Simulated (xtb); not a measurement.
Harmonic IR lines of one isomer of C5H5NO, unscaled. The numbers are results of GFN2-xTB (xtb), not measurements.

```json
[
 {"wavenumber (cm⁻¹)": "383", "relative intensity": "9.7"},
 {"wavenumber (cm⁻¹)": "475", "relative intensity": "10"},
 {"wavenumber (cm⁻¹)": "551", "relative intensity": "100"},
 {"wavenumber (cm⁻¹)": "706", "relative intensity": "15"},
 {"wavenumber (cm⁻¹)": "775", "relative intensity": "29"},
 {"wavenumber (cm⁻¹)": "849", "relative intensity": "9.0"},
 {"wavenumber (cm⁻¹)": "1008", "relative intensity": "10"},
 {"wavenumber (cm⁻¹)": "1099", "relative intensity": "67"},
 {"wavenumber (cm⁻¹)": "1140", "relative intensity": "58"},
 {"wavenumber (cm⁻¹)": "1259", "relative intensity": "4.4"},
 {"wavenumber (cm⁻¹)": "1286", "relative intensity": "69"},
 {"wavenumber (cm⁻¹)": "1314", "relative intensity": "32"},
 {"wavenumber (cm⁻¹)": "1428", "relative intensity": "64"},
 {"wavenumber (cm⁻¹)": "1450", "relative intensity": "93"},
 {"wavenumber (cm⁻¹)": "1574", "relative intensity": "52"},
 {"wavenumber (cm⁻¹)": "1601", "relative intensity": "88"},
 {"wavenumber (cm⁻¹)": "3061", "relative intensity": "18"},
 {"wavenumber (cm⁻¹)": "3079", "relative intensity": "16"},
 {"wavenumber (cm⁻¹)": "3105", "relative intensity": "25"},
 {"wavenumber (cm⁻¹)": "3116", "relative intensity": "10"},
 {"wavenumber (cm⁻¹)": "3479", "relative intensity": "29"}
]
```

### Question
Which structure gives these lines?
A. `O=c1cccc[nH]1`
B. `O=C1CC=CC=N1`
C. `Oc1ccccn1`

### Answer
C, `Oc1ccccn1`
